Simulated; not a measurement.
Molecule: AlF, charge 0, multiplicity 1. 
Coordinates optimised at B3LYP-D3(BJ)/def2-TZVP:
```
Al
F 1 1.6716
```
Charge 0, spin multiplicity 1.

Basis-set convergence of Hartree-Fock and CCSD correlation energies (hartree) with the program. Correlated levels leave the core frozen unless marked. No spin-orbit coupling. Non-relativistic.

| basis | functions | E(HF) | E(corr, CCSD) |
|---|---|---|---|
| aug-cc-pV(D+d)Z | 55 | -341.44333 | -0.26971 |
| aug-cc-pV(T+d)Z | 101 | -341.47548 | -0.32737 |
| aug-cc-pV(Q+d)Z | 169 | -341.48530 | -0.34844 |

Extrapolating the two largest sets (X = 3 and 4) as X^-3: E(corr) = (64·(-0.34844) - 27·(-0.32737))/37 = -0.3638 Eh, an estimate of the basis-set limit. The largest set recovers 95.8 % of it, the smallest 74.1 %.
